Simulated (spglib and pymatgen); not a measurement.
```yaml
crystal:
  lattice:
    - [0.00000, 4.33859, 4.33859]
    - [4.33859, 0.00000, 4.33859]
    - [4.33859, 4.33859, 0.00000]
  atoms:
    - { symbol: Ba, position: [0.25000, 0.25000, 0.25000] }
    - { symbol: Ba, position: [0.75000, 0.75000, 0.75000] }
    - { symbol: Ce, position: [0.00000, 0.00000, 0.00000] }
    - { symbol: Hf, position: [0.50000, 0.50000, 0.50000] }
    - { symbol: O, position: [0.74120, 0.25880, 0.25880] }
    - { symbol: O, position: [0.25880, 0.74120, 0.74120] }
    - { symbol: O, position: [0.25880, 0.74120, 0.25880] }
    - { symbol: O, position: [0.74120, 0.25880, 0.74120] }
    - { symbol: O, position: [0.25880, 0.25880, 0.74120] }
    - { symbol: O, position: [0.74120, 0.74120, 0.25880] }
```

### Question
Determine the space group and list the independent atoms.

### Answer
Cubic, point group m-3m, Pearson symbol cF40; the primitive cell holds 10 atoms. Sites, in one of the equivalent choices of origin:

Space group Fm-3m (No. 225); a = b = c = 8.677 Å, α = β = γ = 90.00°

```tsv
atom	site	symmetry	x	y	z
Ba	8c	-43m	0.2500	0.2500	0.2500
Ce	4a	m-3m	0.0000	0.0000	0.0000
Hf	4b	m-3m	0.5000	0.5000	0.5000
O	24e	4m.m	0.0000	0.0000	0.2588
```

Coordinates from mp-1518368 of the Materials Project (computed, not measured). By spglib and pymatgen, symprec 0.01 Å.
